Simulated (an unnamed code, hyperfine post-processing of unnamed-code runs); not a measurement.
# LiMn2P2HO9: working out a paramagnetic 7Li shift

A spin-polarised calculation (DFT, PBEsol+U, plane-wave PAW, default files (PAW set soft_2), collinear spin, scalar-relativistic; the unnamed code) with all Mn moments parallel (S = 2 each) puts a spin density ρ↑ − ρ↓ of 0.01098 e/Å³, counted along the moments, at one Li nucleus (3 Mn through links of 90 to 93° (4) and 132° (1)). Take g = 2, spin-only moments and Θ = 0 K (a pure Curie law); γ/2π of 7Li is 16.5483 MHz/T.

**Task.** Find the contact field, the hyperfine constant and the contact shift at 298 K and 360 K, supposing that the crystal is a paramagnet with these local moments at both.

1. A spin density ρ_s carries a moment density μB ρ_s, and the contact field is B_c = (2μ₀/3) μB ρ_s. For 1 e/Å³ that is 7.769 T, so B_c = 0.0853 T.

2. With H = A S·I summed over the ions, A = γB_c/(2πS) = 16.5483 × 0.0853 / 2 = 0.706 MHz.

3. In a field B0 the paramagnet reaches only a fraction of saturation, M/M_sat = g μB (S + 1) B0 / [3 k_B (T − Θ)]. At 298 K this is 4.5081e-03 per tesla, or 3.18 % at 7.05 T.

4. The shift is that fraction of B_c over B0, so B0 drops out: δ = 0.0853 × 4.5081e-03 × 10⁶ = 385 ppm at 298 K.

5. At 360 K it scales by (298 − Θ)/(360 − Θ) = 0.828, to 318 ppm.

6. The sign says that the spin at the nucleus is parallel to the Mn moments, as where half-filled orbitals delocalise onto the site. Over this level and the 2 others of the session's ladder with the same moment and an open gap (any hybrids aside), the field runs from 0.0800 to 0.108 T. Orbital and pseudocontact parts are not included.

Measured cost of this study's runs, whether or not they are used above (unnamed code, LiMn2P2HO9, 30 atoms), all on 4 threads of Arm Neoverse V1, shared host:

| run | level | k-mesh | cutoff | runs | wall time |
| --- | --- | --- | --- | --- | --- |
| relaxation of atoms and fields at the nuclei | PBEsol+U, spin-polarised | 4×3×3 | 420 eV | 1 | 4.5 min |
| SCF and fields at the nuclei | PBEsol+U, spin-polarised | 4×4×3 | 420 eV | 3 | 88 s to 2.1 min each |
| SCF and fields at the nuclei | PBEsol, spin-polarised | 4×4×3 | 420 eV | 1 | 69 s |
| SCF and fields at the nuclei | r2SCAN, spin-polarised | 4×4×3 | 500 eV | 1 | 2.6 min |

[Hosts, paths, dates, database ids (printed as entryN), source tags and the programs' standing remarks are cut or masked in the printed files.]
